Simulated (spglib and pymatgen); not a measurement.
Space group C2/c (No. 15); a = 10.0212 Å, b = 5.3935 Å, c = 14.0023 Å, α = 90.00°, β = 90.02°, γ = 90.00°

```csv
atom,site,symmetry,x,y,z
Na,4e,2,0.0000,0.0731,0.2500
Fe,4a,-1,0.0000,0.0000,0.0000
Mo,8f,1,0.3258,0.0332,0.3822
O,8f,1,0.0997,0.3111,0.0386
O,8f,1,0.1530,0.0931,0.4154
O,8f,1,0.0771,0.1793,0.6153
O,8f,1,0.1666,0.4055,0.2323
```

Problem. List all atoms of the conventional cell.

Solution. 48 atoms, in fractional coordinates:

| atom | x | y | z |
|---|---|---|---|
| Na | 0.0000 | 0.0731 | 0.2500 |
| Na | 0.0000 | 0.9269 | 0.7500 |
| Na | 0.5000 | 0.4269 | 0.7500 |
| Na | 0.5000 | 0.5731 | 0.2500 |
| Fe | 0.0000 | 0.0000 | 0.0000 |
| Fe | 0.0000 | 0.0000 | 0.5000 |
| Fe | 0.5000 | 0.5000 | 0.0000 |
| Fe | 0.5000 | 0.5000 | 0.5000 |
| Mo | 0.1742 | 0.4668 | 0.6178 |
| Mo | 0.1742 | 0.5332 | 0.1178 |
| Mo | 0.3258 | 0.0332 | 0.3822 |
| Mo | 0.3258 | 0.9668 | 0.8822 |
| Mo | 0.6742 | 0.0332 | 0.1178 |
| Mo | 0.6742 | 0.9668 | 0.6178 |
| Mo | 0.8258 | 0.4668 | 0.8822 |
| Mo | 0.8258 | 0.5332 | 0.3822 |
| O | 0.0997 | 0.3111 | 0.0386 |
| O | 0.0997 | 0.6889 | 0.5386 |
| O | 0.4003 | 0.1889 | 0.9614 |
| O | 0.4003 | 0.8111 | 0.4614 |
| O | 0.5997 | 0.1889 | 0.5386 |
| O | 0.5997 | 0.8111 | 0.0386 |
| O | 0.9003 | 0.3111 | 0.4614 |
| O | 0.9003 | 0.6889 | 0.9614 |
| O | 0.1530 | 0.0931 | 0.4154 |
| O | 0.1530 | 0.9069 | 0.9154 |
| O | 0.3470 | 0.4069 | 0.5846 |
| O | 0.3470 | 0.5931 | 0.0846 |
| O | 0.6530 | 0.4069 | 0.9154 |
| O | 0.6530 | 0.5931 | 0.4154 |
| O | 0.8470 | 0.0931 | 0.0846 |
| O | 0.8470 | 0.9069 | 0.5846 |
| O | 0.0771 | 0.1793 | 0.6153 |
| O | 0.0771 | 0.8207 | 0.1153 |
| O | 0.4229 | 0.3207 | 0.3847 |
| O | 0.4229 | 0.6793 | 0.8847 |
| O | 0.5771 | 0.3207 | 0.1153 |
| O | 0.5771 | 0.6793 | 0.6153 |
| O | 0.9229 | 0.1793 | 0.8847 |
| O | 0.9229 | 0.8207 | 0.3847 |
| O | 0.1667 | 0.4055 | 0.2323 |
| O | 0.1667 | 0.5945 | 0.7323 |
| O | 0.3333 | 0.0945 | 0.7677 |
| O | 0.3333 | 0.9055 | 0.2677 |
| O | 0.6667 | 0.0945 | 0.7323 |
| O | 0.6667 | 0.9055 | 0.2323 |
| O | 0.8333 | 0.4055 | 0.2677 |
| O | 0.8333 | 0.5945 | 0.7677 |

Structure: Materials Project mp-1190931, relaxed with DFT. Worked out with spglib and pymatgen to 0.01 Å.
